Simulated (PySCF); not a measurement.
Gas-phase reaction: 2 NH3 + 4 AlHCl2 ⇌ 2 AlCl2NH2 + Al2H6 + 2 Cl2

Method: PySCF energies plus ideal-gas RRHO corrections (1 bar). † marks an energy on the PBE0/def2-TZVP geometry and frequencies. All species are closed-shell singlets. AlHCl2, AlCl2NH2, Al2H6: computed as isolated molecules; such fragments, hydroxides, amides, oligomers or adducts are transient or little studied in the gas.

r2SCAN/def2-TZVP† gives ΔH°(298 K) = 653 kJ.

Problem. What do BLYP/def2-TZVP†, M06-2X/def2-TZVP†, ωB97M-V/def2-TZVP† give?

Solution. BLYP/def2-TZVP†: 631 kJ; M06-2X/def2-TZVP†: 647 kJ; ωB97M-V/def2-TZVP†: 653 kJ. For scale, ΔH°(298 K) is 653 kJ at this level, 653 kJ at ωB97M-V/def2-TZVP†, and runs from 581 to 772 kJ over the 19 levels computed.
